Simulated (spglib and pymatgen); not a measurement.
# CdBr$_{2}$ structure problem

Space group R-3m, hexagonal axes (No. 166); a = b = 4.0222 Å, c = 19.4715 Å, α = β = 90.00°, γ = 120.00°

```
atom  site  symmetry       x       y       z
----  ----  --------  ------  ------  ------
Cd      3a       -3m  0.0000  0.0000  0.0000
Br      6c        3m  0.0000  0.0000  0.2531
```

### Question
Compute the powder pattern for Cu Kα radiation (λ = 1.54184 Å).

### Answer
Simulated powder pattern, Cu Kα, λ = 1.54184 Å (kinematic, ideal powder, no thermal factors, no anomalous dispersion; the 30 strongest lines at most, above 1 %, up to 2θ = 90°):

```
2θ (°)  I/Imax (%)                      hkl
------  ----------  -----------------------
13.64           50                   (0003)
25.99           27               (1 0 -1 1)
27.19          4.7               (0 1 -1 2)
27.48          1.5                   (0006)
31.58          100               (1 0 -1 4)
34.55          9.9               (0 1 -1 5)
41.55           11               (1 0 -1 7)
41.75          1.5                   (0009)
45.08           37               (1 1 -2 0)
45.46           35               (0 1 -1 8)
47.32           13               (1 1 -2 3)
52.77          3.6               (0 2 -2 1)
56.08           19               (0 2 -2 4)
56.73          5.8               (0 0 0 12)
58.01          2.1               (2 0 -2 5)
58.49          4.7              (0 1 -1 11)
62.96          3.1               (0 2 -2 7)
63.12          2.4               (1 1 -2 9)
65.95           11               (2 0 -2 8)
71.87          2.8               (2 1 -3 1)
74.69           16               (2 1 -3 4)
75.25           15              (1 1 -2 12)
76.36          1.8               (1 2 -3 5)
76.77          2.1              (2 0 -2 11)
80.76          3.0               (2 1 -3 7)
83.20          6.0               (3 0 -3 0)
83.48           12               (1 2 -3 8)
84.29          5.5              (1 0 -1 16)
84.83          2.2    (3 0 -3 3)+(0 3 -3 3)
89.96          3.7  (1 1 -2 15)+(2 1 -3 10)
```

Structure: Materials Project mp-568690, relaxed with DFT. By spglib and pymatgen, symprec 0.01 Å.
